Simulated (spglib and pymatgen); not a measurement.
## Cs2CuF4: one structure

A powder of Cs$_{2}$CuF$_{4}$ is tetragonal.

Simulated powder pattern, Cu Kα, λ = 1.54184 Å (kinematic, ideal powder, no thermal factors, no anomalous dispersion; the 18 strongest lines at most, above 1 %, up to 2θ = 90°):

| 2θ (°) | I/Imax (%) |
|---|---|
| 21.51 | 9.3 |
| 25.22 | 10 |
| 28.03 | 100 |
| 29.24 | 64 |
| 38.23 | 13 |
| 38.99 | 29 |
| 41.83 | 36 |
| 48.84 | 14 |
| 51.11 | 38 |
| 57.94 | 14 |
| 60.64 | 11 |
| 68.10 | 8.0 |
| 68.66 | 6.6 |
| 68.72 | 11 |
| 73.98 | 6.7 |
| 74.48 | 7.7 |
| 81.46 | 6.5 |
| 83.21 | 9.5 |

Question: What lattice and cell parameters give these lines?

Answer: Centring I, a = b = 4.3194 Å, c = 14.1265 Å, α = β = γ = 90.00°. Lines: 21.51° (101), 25.22° (004), 28.03° (103), 29.24° (110), 38.23° (006), 38.99° (114), 41.83° (200), 48.84° (116), 51.11° (213), 57.94° (206), 60.64° (220), 68.10° (303), 68.66° (208), 68.72° (310), 73.98° (226), 74.48° (314), 81.46° (316), 83.21° (323). The structure behind the pattern has space group I4/mmm (No. 139); the lines alone need not fix it.

Coordinates from mp-1025265 of the Materials Project (computed, not measured). Analysis: spglib and pymatgen, 0.01 Å.
